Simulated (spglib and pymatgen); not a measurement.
# Tb$_{3}$ReB$_{7}$: one structure

Space group Cmcm (No. 63); a = 3.555 Å, b = 15.857 Å, c = 9.373 Å, α = 90.00°, β = 90.00°, γ = 90.00°

```csv
atom,site,symmetry,x,y,z
Tb,8f,m..,0.0000,0.1046,0.0601
Tb,4c,m2m,0.0000,0.2417,0.7500
Re,4c,m2m,0.0000,0.0537,0.7500
B,4c,m2m,0.0000,0.5413,0.2500
B,8f,m..,0.0000,0.2732,0.0337
B,8f,m..,0.0000,0.3683,0.1509
B,8f,m..,0.0000,0.4788,0.0964
```

List the spots of the zero-order Laue zone for the beam along [110].

one of each Friedel pair, out to 0.64 1/Å (kinematic intensities, thin crystal, no double diffraction; above 0.5 % of the strongest):

| hkl | g (1/Å) | d (Å) | I (%) |
|---|---|---|---|
| 002 | 0.213 | 4.686 | 3.3 |
| 1 -1 0 | 0.288 | 3.469 | 54 |
| 1 -1 1 | 0.307 | 3.253 | 6.2 |
| 1 -1 -1 | 0.307 | 3.253 | 6.2 |
| 1 -1 2 | 0.359 | 2.788 | 0.7 |
| 1 -1 -2 | 0.359 | 2.788 | 0.7 |
| 004 | 0.427 | 2.343 | 50 |
| 1 -1 3 | 0.431 | 2.321 | 100 |
| 1 -1 -3 | 0.431 | 2.321 | 100 |
| 1 -1 4 | 0.515 | 1.942 | 18 |
| 1 -1 -4 | 0.515 | 1.942 | 18 |
| 2 -2 0 | 0.577 | 1.734 | 1.6 |
| 2 -2 1 | 0.586 | 1.705 | 0.7 |
| 2 -2 -1 | 0.586 | 1.705 | 0.7 |
| 006 | 0.640 | 1.562 | 72 |

Structure: Materials Project mp-972380, relaxed with DFT. By spglib and pymatgen, symprec 0.01 Å.
